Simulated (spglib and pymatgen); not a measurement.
# Ho₆Zn₂₃ in Fm-3m

Space group Fm-3m (No. 225); a = 12.514 Å, b = 12.514 Å, c = 12.514 Å, α = 90.00°, β = 90.00°, γ = 90.00°

| atom | site | symmetry | x | y | z |
|---|---|---|---|---|---|
| Ho | 24e | 4m.m | 0.0000 | 0.0000 | 0.2928 |
| Zn | 4a | m-3m | 0.0000 | 0.0000 | 0.0000 |
| Zn | 24d | m.mm | 0.0000 | 0.2500 | 0.2500 |
| Zn | 32f | .3m | 0.1231 | 0.1231 | 0.1231 |
| Zn | 32f | .3m | 0.3280 | 0.3280 | 0.3280 |

### Question
Describe the stacking of atomic layers parallel to (001) and the surface mesh of an ideal cut.

### Answer
Surface mesh 8.849 Å × 8.849 Å, angle 90.0°, area 78.30 Å². The stacking repeats (up to a lateral shift) every 6.257 Å. Layers (atoms within 0.1 Å grouped), per mesh:

```tsv
layer	height (Å)	atoms	gap to next (Å)
1	0.00	Zn4	0.61
2	0.61	Zn4	0.44
3	1.05	Ho	0.54
4	1.59	Zn4	0.54
5	2.12	Ho	0.44
6	2.56	Zn4	0.61
7	3.18	Zn4	1.54
8	4.72	Ho4 Zn3	1.54
```

Structure: Materials Project mp-1192847, relaxed with DFT. Worked out with spglib and pymatgen to 0.01 Å.
